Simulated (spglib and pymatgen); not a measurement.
Space group Fd-3m, origin choice 1 (No. 227); a = b = c = 7.7040 Å, α = β = γ = 90.00°

| atom | site | symmetry | x | y | z |
|---|---|---|---|---|---|
| Sr | 8a | -43m | 0.0000 | 0.0000 | 0.0000 |
| Rh | 16d | .-3m | 0.6250 | 0.6250 | 0.6250 |

Q: Describe the stacking of atomic layers parallel to (001) and the surface mesh of an ideal cut.

A: Surface mesh 5.448 Å × 5.448 Å, angle 90.0°, area 29.68 Å². The stacking repeats (up to a lateral shift) every 3.852 Å. Layers (atoms within 0.1 Å grouped), per mesh:

```tsv
layer	height (Å)	atoms	gap to next (Å)
1	0.00	Sr	0.96
2	0.96	Rh2	0.96
3	1.93	Sr	0.96
4	2.89	Rh2	0.96
```

Structure: Materials Project mp-1328, relaxed with DFT. Worked out with spglib and pymatgen to 0.01 Å.
